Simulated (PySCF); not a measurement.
Gas-phase reaction: 3 AlCl2NH2 + 3 NH2 = 2 AlCl3.NH3 + AlH3.NH3 + 3 N

Energies from PySCF (xtb for GFN2), thermal terms from the rigid-rotor harmonic-oscillator model, ideal gas at 1 bar. † marks an energy on the PBE0/def2-TZVP geometry and frequencies; other levels use their own. MP2 freezes the core. 6-31G* has spherical d functions here. Open shells (unrestricted): NH2 (multiplicity 2), N (multiplicity 4); the rest are closed-shell singlets. GFN2 has no spin-polarisation term. B3LYP is the form with VWN-RPA correlation. Adducts (AlCl3.NH3, AlH3.NH3) have no counterpoise correction, and HF, PBE, BLYP, B3LYP and PBE0 lack dispersion. AlCl2NH2, AlH3.NH3: computed as isolated molecules; such fragments, hydroxides, amides, oligomers or adducts are transient or little studied in the gas. MP2 isn't extrapolated to the basis-set limit; its ΔH°(298 K) is 532.9 kJ in def2-SVP and 684.8 kJ in def2-TZVPP. The harmonic model lacks anharmonicity and excited electronic states, which grow with temperature; levels with a mode under 35 cm⁻¹ are left out. Soft modes under 120 cm⁻¹ make the harmonic entropy rough for AlCl3.NH3.

```csv
level,"ΔE electronic, kJ","ΔH°(298 K), kJ","ΔS°(298 K), J/K","ΔG°(1800 K), kJ"
B3LYP/6-31G*,654,662,-72,755
GFN2-xTB,1514,1508,-56,1557
MP2/def2-SVP†,528,533,-78,635
MP2/def2-TZVPP†,680,685,-78,787
PBE/def2-SVP,757,762,-87,876
LDA/def2-TZVP†,895,899,-78,1002
ωB97M-V/def2-TZVP†,723,727,-78,829
ωB97X-V/def2-TZVP†,726,731,-78,833
```
ΔH° is lowest at MP2/def2-SVP† and highest at GFN2-xTB. No reference value is set beside these.
